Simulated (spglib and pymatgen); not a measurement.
Simulated powder pattern, Cu Kα1, λ = 1.54056 Å (kinematic, ideal powder, no thermal factors, no anomalous dispersion; the 14 strongest lines at most, above 1 %, up to 2θ = 90°):

```tsv
2θ (°)	I/Imax (%)
26.02	37
26.14	100
26.49	34
27.06	35
27.79	73
28.18	36
28.79	86
30.16	76
30.35	84
30.78	32
31.39	55
31.56	36
31.88	55
33.75	39
```

**Question.** Pick the candidate that matches the pattern.
A. Sr2Cu(SeO3)3, P-1 (No. 2), a = 7.3293 Å, b = 7.8942 Å, c = 8.7781 Å, α = 102.26°, β = 105.35°, γ = 96.67°
B. SrCu3(SnO3)4, Im-3 (No. 204), a = b = c = 7.8004 Å, α = β = γ = 90.00°
C. Sr2CuMoO6, I4/m (No. 87), a = b = 5.4671 Å, c = 8.5697 Å, α = β = γ = 90.00°
D. CuH2SeO5, P-1 (No. 2), a = 5.1817 Å, b = 5.6861 Å, c = 7.6637 Å, α = 101.46°, β = 106.58°, γ = 98.72°

**Answer.** A, Sr2Cu(SeO3)3, P-1 (No. 2), a = 7.3293 Å, b = 7.8942 Å, c = 8.7781 Å, α = 102.26°, β = 105.35°, γ = 96.67°

Other candidates: CuH2SeO5, DFT-relaxed, Materials Project mp-23955; SrCu3(SnO3)4, DFT-relaxed, Materials Project mp-17119; Sr2CuMoO6, DFT-relaxed, Materials Project mp-1079351.

Coordinates from mp-17738 of the Materials Project (computed, not measured). (spglib and pymatgen; tolerance 0.01 Å.)
